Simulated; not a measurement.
System: SiF, net charge 0, doublet state. SMILES: F[Si]
Geometry: optimised at B3LYP-D3(BJ)/def2-TZVP.

PBE beside other levels, property by property. Valence correlation only, unless marked. Open shells are spin-unrestricted. No spin-orbit coupling. Non-relativistic. CBS marks a two-point X^-3 extrapolation of the correlation energy; Hartree-Fock from the larger set (for Q and 5 zeta extrapolated as (X+1)exp(-9√X)). Atomisation energies are electronic, to ground-state atoms; the column to compare with has the core term from cc-pwCVTZ added, other frozen-core levels have none. Vertical energies are electronic, to the SCF solution reached for that spin. Anions need diffuse functions, of which def2-TZVPD holds fewer than the aug- sets. The coupled-cluster column is a level with limits of its own: (a) CCSD(T)/CBS(aug-cc-pV(T+d)Z,aug-cc-pV(Q+d)Z); (b) CCSD(T)/CBS(cc-pV(Q+d)Z,cc-pV(5+d)Z).

```csv
property,CAM-B3LYP/def2-TZVPD,wB97X-V/def2-TZVPD,CCSD(T)/aug-cc-pV(D+d)Z,coupled cluster
vertical ionisation energy to the singlet (eV),7.61,7.50,7.33,7.50 (a)
atomisation energy (kcal/mol),143.0,142.4,128.9,142.5 (b)
vertical electron affinity to the triplet (eV),0.62,0.54,0.68,0.82 (a)
```

What does PBE/def2-TZVPD give for each property, and on which side of coupled cluster does it fall?


- vertical ionisation energy to the singlet: PBE lies 0.03 eV above coupled cluster; PBE gives 7.53 eV.
- atomisation energy: PBE lies 2.7 kcal/mol above coupled cluster; PBE gives 145.2 kcal/mol.
- vertical electron affinity to the triplet: PBE lies 0.16 eV below coupled cluster; PBE gives 0.66 eV.
